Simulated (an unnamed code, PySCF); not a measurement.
Spin states of I3Nb (SMILES [I][Nb]([I])[I]), each relaxed with B3LYP-D3(BJ)/def2-TZVP.
State 1 (charge 0, multiplicity 3):
```tsv
atom	x (Å)	y (Å)	z (Å)
Nb	0.0533	-0.0069	0.0283
I	-2.1265	-1.4662	-0.3489
I	-0.1136	2.3501	-1.1703
I	2.1289	-0.8100	1.4348
```
State 2 (charge 0, multiplicity 1):
| atom | x (Å) | y (Å) | z (Å) |
|---|---|---|---|
| Nb | -0.0141 | 0.0165 | -0.0141 |
| I | -2.0831 | -1.5502 | -0.2885 |
| I | -0.0080 | 2.3752 | -1.1310 |
| I | 2.0472 | -0.7746 | 1.3775 |

Singlets are restricted, other states unrestricted; no spin–orbit coupling, no relativity up to Kr; see below for the cores. The largest T1 diagnostic is 0.023.

Run with the unnamed code; PySCF for the dispersion terms.  In def2 rows elements past Kr take small-core potentials, without spin–orbit coupling.

Q: One of these levels gives 12.24 kcal/mol for the energy of the multiplicity-1 state less that of the multiplicity-3 state. Which one is it?
A) BHLYP/def2-TZVPP
B) B97M-V/def2-TZVPP
C) BLYP-D4/def2-TZVPP
D) r2SCAN-D3(BJ)/def2-TZVPP

A: B, B97M-V/def2-TZVPP. The others give 9.91 (BLYP-D4/def2-TZVPP), 17.29 (r2SCAN-D3(BJ)/def2-TZVPP), 15.12 (BHLYP/def2-TZVPP)
